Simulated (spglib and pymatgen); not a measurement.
```cif
data_H48B48Rb8
_chemical_formula_sum 'Rb8 B48 H48'
_space_group_name_H-M_alt 'Fm-3'
_space_group_IT_number 202
_space_group_name_Hall '-F 2 2 3'
_cell_length_a 10.87971
_cell_length_b 10.87971
_cell_length_c 10.87971
_cell_angle_alpha 90.000
_cell_angle_beta 90.000
_cell_angle_gamma 90.000
loop_
_atom_site_label
_atom_site_type_symbol
_atom_site_symmetry_multiplicity
_atom_site_Wyckoff_symbol
_atom_site_fract_x
_atom_site_fract_y
_atom_site_fract_z
_atom_site_occupancy
Rb1 Rb 8 c 0.25000 0.25000 0.25000 1
B1 B 48 h 0.00000 0.13215 0.08139 1
H1 H 48 h 0.00000 0.22642 0.13827 1
```

Question: Compute the powder pattern for Cu Kα radiation (λ = 1.54184 Å).

Answer: Simulated powder pattern, Cu Kα, λ = 1.54184 Å (kinematic, ideal powder, no thermal factors, no anomalous dispersion; the 30 strongest lines at most, above 1 %, up to 2θ = 90°):

| 2θ (°) | d (Å) | I/Imax (%) | hkl |
|---|---|---|---|
| 14.10 | 6.281 | 41 | (111) |
| 16.29 | 5.440 | 45 | (200) |
| 23.12 | 3.847 | 100 | (220) |
| 28.42 | 3.141 | 37 | (222) |
| 32.93 | 2.720 | 17 | (400) |
| 36.95 | 2.433 | 72 | (420)+(402) |
| 40.62 | 2.221 | 37 | (422) |
| 47.26 | 1.923 | 8.7 | (440) |
| 49.57 | 1.839 | 1.3 | (531)+(513) |
| 50.32 | 1.813 | 27 | (442)+(600) |
| 53.25 | 1.720 | 18 | (602)+(620) |
| 56.07 | 1.640 | 15 | (622) |
| 58.80 | 1.570 | 6.0 | (444) |
| 61.46 | 1.509 | 14 | (640)+(604) |
| 64.05 | 1.454 | 24 | (624)+(642) |
| 69.06 | 1.360 | 3.2 | (800) |
| 71.51 | 1.319 | 11 | (644)+(820) |
| 73.92 | 1.282 | 10 | (822)+(660) |
| 76.30 | 1.248 | 6.5 | (662) |
| 78.66 | 1.216 | 5.4 | (804)+(840) |
| 81.00 | 1.187 | 11 | (842)+(824) |
| 83.32 | 1.160 | 6.2 | (664) |
| 87.94 | 1.110 | 5.4 | (844) |

The structure is the DFT-relaxed one (GGA, GGA+U or r2SCAN) of Materials Project entry mp-24123. By spglib and pymatgen, symprec 0.01 Å.
